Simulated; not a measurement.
Input and output of a self-consistent single point for CoAl (Pm-3m, 2 atoms in the cell) (unnamed code)

Level of theory: PBEsol, PAW files made with PBE (plane waves; the unnamed code).

Input as run:

Input for the unnamed code:
```yaml
crystal:
  lattice:
    - [2.851420, 0.000000, 0.000000]
    - [0.000000, 2.851420, 0.000000]
    - [0.000000, 0.000000, 2.851420]
  atoms:
    - { symbol: Al, position: [0.500000, 0.500000, 0.500000] }
    - { symbol: Co, position: [0.000000, 0.000000, 0.000000] }
basis:
  ecutwfc: 30.9 Ry
kpoints:
  mp_grid: { grid: [12, 12, 12] }
hamiltonian:
  xc: pbesol
  pseudopotentials: { paw: { folder: ./paw }, kind: paw }
scf:
  occupations: { method: gaussian, width: 0.0073 Ry }
output:
  forces: true
  eigenvalues: true
  stress: true
```

Output, abridged:

```
WARN dft: RAYON_NUM_THREADS=1 ignored (pool sized by the plan → 1); use --threads N
Pseudopotentials: kind: paw
Pseudopotential: Al, paw, valence charge 3
Pseudopotential: Co, paw, valence charge 17
Crystal: 2 atoms, lattice volume = 23.184 Å³
Basis set: ecut = 420.4159175005146 eV, 461 PW (Γ), exchange–correlation on 40×40×40 points (8 copies of the dense FFT grid, shifted against one another)
Bands: 14, of which v1, the nominal top of the filled ones, is band 10 counted from 1 (9 counted from 0)
Symmetry: 48 space group operations
Space group: Pm-3m (ITA 221), of the structure as read, at distance tolerance 2.9e-5 Å
k-points: 84 of 1728
PAW frozen core: Al, regenerated for the run's functional, and the local potential with it
PAW frozen core: Co, regenerated for the run's functional, and the local potential with it
Initial density: superposition of atomic densities (chi_scale 0.1, normalization cell, long waves kept (reshape's long-wave potential 0.00 eV rms))
Initial wavefunctions: pseudopotential atomic-orbital guess
Eigensolver: davidson
Functional: x = pbesol(κ = 0.804, μ = 0.12345679012345678), c = pbesol(β = 0.046)
SCF iter   1: F=—  HF=-5618.999157 eV  |F-HF|=—  |Δ(HF+E_count)|=         —  Δρ=7.49e-2  dr2=1.12e0  ethr=3.10e-3  ⟨swp⟩=4.1  Hψ=5430  notcnv=0
all-band conjugate gradients solve this SCF's bands
preconditioner: auto → none
SCF iter   2: F=—  HF=-5618.984116 eV  |F-HF|=—  |Δ(HF+E_count)|=   1.50e-2  Δρ=7.87e-2  dr2=1.27e0  ethr=3.10e-3  ⟨swp⟩=1.0  Hψ=1848  notcnv=0
SCF iter   3: F=—  HF=-5618.776511 eV  |F-HF|=—  |Δ(HF+E_count)|=   2.08e-1  Δρ=1.59e-2  dr2=4.97e-2  ethr=3.10e-3  ⟨swp⟩=2.2  Hψ=1655  notcnv=0
SCF iter   4: F=—  HF=-5618.769175 eV  |F-HF|=—  |Δ(HF+E_count)|=   7.34e-3  Δρ=4.53e-3  dr2=3.79e-3  ethr=2.49e-4  ⟨swp⟩=1.2  Hψ=1790  notcnv=0  defer=5
SCF iter   5: F=—  HF=-5618.768375 eV  |F-HF|=—  |Δ(HF+E_count)|=   8.00e-4  Δρ=6.24e-4  dr2=7.80e-5  ethr=1.89e-5  ⟨swp⟩=1.4  Hψ=1227  notcnv=0  defer=5
SCF iter   6: F=—  HF=-5618.768376 eV  |F-HF|=—  |Δ(HF+E_count)|=   1.47e-6  Δρ=4.59e-5  dr2=2.71e-7  ethr=3.90e-7  ⟨swp⟩=2.2  Hψ=1522  notcnv=0  defer=5
SCF iter   7: F=-5618.768376 eV  HF=-5618.768376 eV  |F-HF|=3.41e-9  |Δ(HF+E_count)|=   8.40e-8  Δρ=4.62e-6  dr2=3.12e-9  ethr=5.00e-10  ⟨swp⟩=5.2  Hψ=5244  notcnv=0
SCF 1 converged in 7 iterations: F = -5618.768376 eV  dr2 = 3.12e-9
SCF converged after 7 iterations
Free energy (F): -5618.768376 eV
Harris-Foulkes:  -5618.768376 eV  (|F-HF|=3.41e-9)
Internal energy: -5618.763964 eV  (E = F + TS)
E sigma→0 (E₀):  -5618.766170 eV
Entropy (-TS):   -0.004413 eV (-2.206 meV/atom)
Fermi energy:    14.320303 eV
--- Per-component energies (eV) ---
  E_band       = -285.708929
  E_kinetic    = 321.954929
  E_local      = -3494.761041  (includes V_loc(G=0)·N_el)
  E_nonlocal   = 449.906073
  E_hartree    = 1577.012874
  E_xc         = -131.182905
  E_vxc        = -150.503305  (∫ρ·V_xc dr)
  E_paw        = -2000.442452  (= ΣΔE_a)
  E_vpaw       = -566.333178  (= ΣTr[D̂ρ^β])
  E_aug_tail   = -0.000052  (compensation charges beyond the density's cutoff)
  E_ewald      = -2341.458948
  E_core_change = 0.207559  (= ΣΔE_core)
  E_smearing   = -0.004413  (= −TS)
  E_closure    = -0.000000  (closes the sum)
  Σ components = -5618.768376   (vs F -5618.768376, Δ=0.00e0)
--- Forces (eV/Å), atoms counted from 1 ---
  atom   1  Al     0.00000000     0.00000000     0.00000000
  atom   2  Co    -0.00000000     0.00000000     0.00000000
  max |Σ_I F_I| component: 1.06e-30 eV/Å
--- Stress (GPa, compression-positive) ---
       -5.539426       0.000000       0.000000
        0.000000      -5.539426       0.000000
       -0.000000       0.000000      -5.539426
  P = ⅓ Tr σ = -5.5394 GPa (-55.394 kbar)
  The stress holds the Pulay correction. Without it, at fixed plane waves, as pw.x and ABINIT print it: P = -5.6108 GPa
--- Band table (eV; the first three rows and the last of 84) ---
  k-point 0: bands = ["-80.1113", "-43.5459", "-43.5459", "-43.5459", "3.2349", "11.3242", "11.3242", "13.5028", "13.5028", "13.5028", "20.2417", "20.2417", "20.2417", "23.0278"]
  k-point 1: bands = ["-80.1111", "-43.5488", "-43.5457", "-43.5457", "3.3664", "11.3106", "11.3606", "13.4313", "13.4313", "13.5103", "19.0831", "20.4253", "20.4253", "23.0097"]
  k-point 2: bands = ["-80.1105", "-43.5566", "-43.5451", "-43.5451", "3.7580", "11.2167", "11.4622", "13.2476", "13.2476", "13.5310", "17.3038", "20.9469", "20.9469", "22.9569"]
  k-point 83: bands = ["-80.1023", "-43.5805", "-43.5805", "-43.5805", "10.3822", "10.3822", "10.3822", "14.1037", "14.1037", "16.6453", "16.6453", "16.6453", "18.4251", "19.6796"]
```

The run converged in 7 iterations.

The starting cell has typed, rounded lattice constants, without a prior relaxation at this level. Its lattice was rescaled by up to half a per cent. Spin polarisation is off. With a pressure of about -6 GPa the cell is away from its equilibrium volume at this level. The unnamed code's pressure includes its estimate of the finite-basis (Pulay) stress.
